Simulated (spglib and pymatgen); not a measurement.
## CaP2H4O4 structure problem

CaP$_{2}$H$_{4}$O$_{4}$: monoclinic, a = 15.0949 Å, b = 5.6884 Å, c = 6.5788 Å, α = 90.00°, β = 101.82°, γ = 90.00°.

Task: Give the spacings of the planes (3 -1 0) and (1 -1 2) and the angle between them.

Result: d(3 -1 0) = 3.723 Å, d(1 -1 2) = 2.667 Å, angle between normals 55.1°; both lie in the zone [-1 -3 -1].

Task: Give the spacings of the planes (-1 -1 3) and (301) and the angle between them.

Result: d(-1 -1 3) = 2.043 Å, d(301) = 3.574 Å, angle between normals 56.4°; both lie in the zone [-1 10 3].

Task: Give the spacings of the planes (1 -2 2) and (0 -2 3) and the angle between them.

Result: d(1 -2 2) = 2.070 Å, d(0 -2 3) = 1.713 Å, angle between normals 12.9°; both lie in the zone [-2 -3 -2].

Structure: Materials Project mp-24130, relaxed with DFT. (spglib and pymatgen; tolerance 0.01 Å.)
